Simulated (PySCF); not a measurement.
Gas-phase reaction: 3 BH + 3 NH → borazine

Method: PySCF energies plus ideal-gas RRHO corrections (1 bar). † marks an energy on the PBE0/def2-TZVP geometry and frequencies; other levels use their own. MP2 freezes the core. 6-31G* has spherical d functions here. Open shells (unrestricted): NH (multiplicity 3); the rest are closed-shell singlets. B3LYP is the form with VWN-RPA correlation. MP2 isn't extrapolated to the basis-set limit; its ΔH°(298 K) is -3007.1 kJ in def2-SVP and -3005.9 kJ in def2-TZVPP. The harmonic model lacks anharmonicity and excited electronic states, which grow with temperature; levels with a mode under 35 cm⁻¹ are left out.

ΔH° and ΔS° at 298 K: B3LYP/6-31G* -2913 kJ, -772 J/K; HF/6-31G* -2297 kJ, -773 J/K; HF/def2-TZVP† -2277 kJ, -771 J/K; M06-2X/def2-TZVP† -2963 kJ, -771 J/K; MP2/def2-SVP† -3007 kJ, -771 J/K.

**Question.** With the heat capacities included, give log10 K (1 bar) at 500, 600, 1000, 1200, 2000 K from B3LYP/6-31G*, HF/6-31G*, HF/def2-TZVP†, M06-2X/def2-TZVP†, MP2/def2-SVP†.

**Answer.** 
```csv
T (K),B3LYP/6-31G*,HF/6-31G*,HF/def2-TZVP†,M06-2X/def2-TZVP†,MP2/def2-SVP†
500,263.6,199.2,197.2,268.9,273.5
600,212.7,159.0,157.4,217.1,220.9
1000,110.8,78.5,77.7,113.5,115.8
1200,85.4,58.4,57.8,87.7,89.6
2000,34.9,18.6,18.4,36.3,37.4
```
